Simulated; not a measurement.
Output of an unnamed-code run (abridged):

```
WARN the atoms were moved onto the symmetric positions of the space group found under crystal.symmetry.tolerance 1.0e-5 (fractional …
WARN dft: RAYON_NUM_THREADS=1 ignored (pool sized by the plan → 1); use --threads N
scf.n_bands auto-derived: 51 (N_el = 82.0; filled up to band 41; 50 by the electrons, moments and atoms)
Pseudopotentials: kind: paw
Pseudopotential: K, paw, valence charge 9
Pseudopotential: Mg, paw, valence charge 10
Pseudopotential: Nb, paw, valence charge 13
Crystal: 8 atoms, lattice volume = 188.008 Å³
Basis set: ecut = 710 eV, 8021 PW (Γ)
Bands: 51, of which v1, the nominal top of the filled ones, is band 41 counted from 1 (40 counted from 0)
Symmetry: 12 space group operations
Space group: P-6m2 (ITA 187), of the structure as read, at distance tolerance 5.7e-5 Å
Magnetic group: BNS 187.209 (UNI 1439), of the structure as read, at distance tolerance 5.7e-5 Å
k-points: 9 of 36 (time reversal used)
PAW frozen core: K, regenerated for the run's functional, and the local potential with it
PAW frozen core: Mg, regenerated for the run's functional, and the local potential with it
PAW frozen core: Nb, regenerated for the run's functional, and the local potential with it
Initial density: superposition of atomic densities (chi_scale 0.1, normalization cell, long waves kept (reshape's long-wave potential 0.00 eV rms))
Starting moments: Σ|m| = 1 μB on 1 of 8 sites
Initial wavefunctions: pseudopotential atomic-orbital guess
Eigensolver: davidson
Functional: x = slater, c = lda
SCF iter   1: F=—  HF=-17354.652418 eV  |F-HF|=—  |Δ(HF+E_count)|=         —  Δρ=1.96e-2 (↑1.96e-2 ↓1.33e-2)  dr2=3.11e0  dr2_m=6.55e-2  M=0.329 μB ∫|m|=0.513 μB  β_m=0.30  ethr=3.10e-3  ⟨swp⟩=10.4  Hψ=4128  notcnv=0
Mixer restart at iter 1: flushing history
all-band conjugate gradients solve this SCF's bands
preconditioner: auto → Kerker (q_TF=auto, 2.376 Å⁻¹)
spin=Collinear: Kerker preconditioning applied to the charge; magnetization (m = ρ↑ − ρ↓) channel mixes plain (no charge-response kernel on spin).
SCF iter   2: F=—  HF=-17354.477488 eV  |F-HF|=—  |Δ(HF+E_count)|=   1.75e-1  Δρ=1.42e-2 (↑1.42e-2 ↓9.99e-3)  dr2=1.87e0  dr2_m=3.79e-2  M=0.287 μB ∫|m|=0.453 μB  β_m=0.65  ethr=3.10e-3  ⟨swp⟩=2.1  Hψ=1166  notcnv=0
SCF iter   3: F=—  HF=-17354.005508 eV  |F-HF|=—  |Δ(HF+E_count)|=   4.72e-1  Δρ=2.75e-3 (↑2.33e-3 ↓2.75e-3)  dr2=1.37e-1  dr2_m=1.09e-3  M=0.141 μB ∫|m|=0.247 μB  β_m=0.82  ethr=2.29e-3  ⟨swp⟩=3.4  Hψ=1495  notcnv=0
   [... lines left out ...]
SCF iter   9: F=—  HF=-17353.974645 eV  |F-HF|=—  |Δ(HF+E_count)|=   3.11e-6  Δρ=1.31e-5 (↑1.31e-5 ↓1.04e-5)  dr2=4.27e-7  dr2_m=2.07e-7  M=0.002 μB ∫|m|=0.003 μB  β_m=0.99  ethr=2.83e-9  ⟨swp⟩=2.3  Hψ=1615  notcnv=0
SCF iter  10: F=—  HF=-17353.974645 eV  |F-HF|=—  |Δ(HF+E_count)|=   2.32e-7  Δρ=3.83e-6 (↑3.76e-6 ↓3.83e-6)  dr2=8.25e-8  dr2_m=1.77e-8  M=0.001 μB ∫|m|=0.001 μB  β_m=1.00  ethr=5.20e-10  ⟨swp⟩=2.1  Hψ=1597  notcnv=0
SCF iter  11: F=—  HF=-17353.974645 eV  |F-HF|=—  |Δ(HF+E_count)|=   2.04e-9  Δρ=1.44e-6 (↑1.24e-6 ↓1.44e-6)  dr2=1.24e-8  dr2_m=4.33e-10  M=0.000 μB ∫|m|=0.000 μB  β_m=0.96  ethr=1.01e-10  ⟨swp⟩=2.1  Hψ=1594  notcnv=0
SCF iter  12: F=-17353.974645 eV  HF=-17353.974645 eV  |F-HF|=1.61e-9  |Δ(HF+E_count)|=   3.17e-9  Δρ=5.18e-7 (↑5.00e-7 ↓5.18e-7)  dr2=1.80e-9  dr2_m=1.36e-11  M=0.000 μB ∫|m|=0.000 μB  ethr=1.51e-11  ⟨swp⟩=3.3  Hψ=3105  notcnv=0
SCF 1 converged in 12 iterations: F = -17353.974645 eV  dr2 = 1.80e-9
WARN: the starting moments were not kept: the SCF closed with an absolute magnetisation of 3.7e-5 μB, where they sum to 1 μB in size (1 site) …
SCF converged after 12 iterations
Magnetization: 0.0000 μB (41.0000 up, 41.0000 down)
Absolute magnetization: 0.0000 μB (∫|ρ↑−ρ↓|, with the PAW one-centre terms)
Spin contamination: 0.0000 ħ² per cell (⟨S²⟩ above its minimum at these occupations)
Per-site moments (μB) at R_I (Å): [(-4.3093130982305937e-7, 1.3292532309242997), (1.2025772765885341e-7, 1.21319288106871), (1.202577276540735e-7, 1.2131928810687098), (1.2025772769442102e-7, 1.2131928810687098), (-2.62940459039499e-7, [...]
Free energy (F): -17353.974645 eV
Harris-Foulkes:  -17353.974645 eV  (|F-HF|=1.61e-9)
Internal energy: -17353.682883 eV  (E = F + TS)
E sigma→0 (E₀):  -17353.828764 eV
Entropy (-TS):   -0.291762 eV (-36.470 meV/atom)
Fermi energy:    6.491736 eV
--- Per-component energies (eV) ---
  E_band       = -2376.658996
  E_kinetic    = 1849.088350
  E_local      = -11219.469885  (includes V_loc(G=0)·N_el)
  E_nonlocal   = -67.464554
  E_hartree    = 4033.237219
  E_xc         = -636.244134
  E_vxc        = -797.301681  (∫ρ·V_xc dr)
  E_paw        = -5230.610555  (= ΣΔE_a)
  E_vpaw       = -207.980603  (= ΣTr[D̂ρ^β])
  E_aug_tail   = -0.004154  (compensation charges beyond the density's cutoff)
  E_ewald      = -6083.798769
  E_core_change = 1.583600  (= ΣΔE_core)
  E_smearing   = -0.291762  (= −TS)
  E_closure    = 0.000000  (closes the sum)
  Σ components = -17353.974645   (vs F -17353.974645, Δ=0.00e0)
   [... lines left out ...]
  max |Σ_I F_I| component: 3.70e-17 eV/Å
--- Stress (GPa, compression-positive) ---
       -2.413571       0.000000       0.000000
        0.000000      -2.413571      -0.000000
        0.000000      -0.000000      -2.098729
  P = ⅓ Tr σ = -2.3086 GPa (-23.086 kbar)
  The stress holds the Pulay correction. Without it, at fixed plane waves, as pw.x and ABINIT print it: P = -2.3193 GPa
--- Band table (eV; the first three rows and the last of 18) ---
  k-point 0 ↑: bands = ["-68.5632", "-68.5618", "-68.5618", "-68.5149", "-68.5123", "-68.5123", "-48.1825", "-36.0289", "-36.0221", "-36.0195", "-36.0195", "-36.0117", "-36.0117", "-35.9878", "-35.9878", "-35.9757", "-35.9611", "-35.9342", [...]
  k-point 1 ↑: bands = ["-68.5632", "-68.5618", "-68.5618", "-68.5149", "-68.5123", "-68.5123", "-48.1825", "-36.0289", "-36.0219", "-36.0200", "-36.0200", "-36.0117", "-36.0117", "-35.9872", "-35.9872", "-35.9756", "-35.9611", "-35.9338", [...]
  k-point 2 ↑: bands = ["-68.5632", "-68.5618", "-68.5618", "-68.5149", "-68.5123", "-68.5123", "-48.1825", "-36.0289", "-36.0218", "-36.0205", "-36.0205", "-36.0117", "-36.0117", "-35.9866", "-35.9866", "-35.9754", "-35.9610", "-35.9329", [...]
  k-point 8 ↓: bands = ["-68.5629", "-68.5621", "-68.5618", "-68.5148", "-68.5124", "-68.5123", "-48.1825", "-36.0240", "-36.0211", "-36.0209", "-36.0202", "-36.0165", "-36.0114", "-35.9865", "-35.9864", "-35.9758", "-35.9586", "-35.9354", [...]
```

The structure:

```
CELL_PARAMETERS angstrom
      6.50896     0.00000     0.00000
     -3.25448     5.63692     0.00000
      0.00000     0.00000     5.12416
ATOMIC_POSITIONS crystal
  K  0.66667 0.33333 0.00000
  Mg 0.69877 0.84938 0.00000
  Mg 0.15062 0.30123 0.00000
  Mg 0.15062 0.84938 0.00000
  Mg 0.01339 0.50669 0.50000
  Mg 0.49331 0.98661 0.50000
  Mg 0.49331 0.50669 0.50000
  Nb 0.00000 0.00000 0.50000
```
Moments meant for the start (each program seeds them in its own way; μB, in the order of the atoms K Mg Mg Mg Mg Mg Mg Nb): 0.0 0.0 0.0 0.0 0.0 0.0 0.0 1.0.

Reconstruct the input of this run.

Other spellings and defaults could give the same log, and not every line can be read from it. The input that was run (DFT, LDA (PW92), plane waves, harder PAW files (source: dft) made with PBE):

Input for a build of the unnamed code from before 0.2:
```yaml
# KMg6Nb
crystal:
  lattice:
    - [6.508960, 0.000000, 0.000000]
    - [-3.254480, 5.636925, 0.000000]
    - [0.000000, 0.000000, 5.124160]
  atoms:
    - { symbol: K, position: [0.666667, 0.333333, 0.000000] }
    - { symbol: Mg, position: [0.698767, 0.849383, 0.000000] }
    - { symbol: Mg, position: [0.150617, 0.301233, 0.000000] }
    - { symbol: Mg, position: [0.150617, 0.849383, 0.000000] }
    - { symbol: Mg, position: [0.013387, 0.506693, 0.500000] }
    - { symbol: Mg, position: [0.493307, 0.986613, 0.500000] }
    - { symbol: Mg, position: [0.493307, 0.506693, 0.500000] }
    - { symbol: Nb, position: [0.000000, 0.000000, 0.500000], spin: 1.0 }
basis:
  ecutwfc: 710.0 eV
kpoints:
  mp_grid: { grid: [3, 3, 4] }
hamiltonian:
  xc: lda
  pseudopotentials: { kind: paw, source: dft }
magnetization:
  spin_polarized: true
scf:
  occupations: { method: fermi_dirac, width: 0.136 eV }
output:
  forces: true
  eigenvalues: true
  stress: true
```

The starting cell comes from a database of computed structures (which also holds hypothetical and non-ambient phases and stackings), without a prior relaxation at this level. The starting moments vanished: the run ended non-magnetic. The program warned that a starting moment was not kept. The unnamed code's pressure includes its estimate of the finite-basis (Pulay) stress.

The unnamed code is a first-principles code.
